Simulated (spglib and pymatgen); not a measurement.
Simulated powder pattern, Co Kα, λ = 1.79026 Å (kinematic, ideal powder, no thermal factors, no anomalous dispersion; the 14 strongest lines at most, above 1 %, up to 2θ = 90°):

| 2θ (°) | I/Imax (%) |
|---|---|
| 30.19 | 26 |
| 33.71 | 100 |
| 41.70 | 44 |
| 43.73 | 46 |
| 54.06 | 10 |
| 55.26 | 20 |
| 62.02 | 28 |
| 63.57 | 15 |
| 72.99 | 18 |
| 73.92 | 22 |
| 78.94 | 7.2 |
| 82.82 | 7.8 |
| 86.74 | 3.2 |
| 89.14 | 5.7 |

Task: To which candidate does the pattern belong?
A) Ge2Mo, I4/mmm (No. 139), a = b = 3.3202 Å, c = 8.1864 Å, α = β = γ = 90.00°
B) Ba3Ge5, Cmcm (No. 63), a = 10.4085 Å, b = 8.7061 Å, c = 10.4209 Å, α = β = γ = 90.00°
C) BaGe2, I4₁/amd, origin choice 1 (No. 141), a = b = 4.8070 Å, c = 14.7532 Å, α = β = γ = 90.00°
D) Fe3Ge, Pm-3m (No. 221), a = b = c = 3.6605 Å, α = β = γ = 90.00°

Result: C, BaGe2, I4₁/amd, origin choice 1 (No. 141), a = b = 4.8070 Å, c = 14.7532 Å, α = β = γ = 90.00°

Other candidates: Fe3Ge, DFT-relaxed, Materials Project mp-20344; Ge2Mo, DFT-relaxed, Materials Project mp-10201; Ba3Ge5, DFT-relaxed, Materials Project mp-1188954.

Coordinates from mp-2611 of the Materials Project (computed, not measured). By spglib and pymatgen, symprec 0.01 Å.
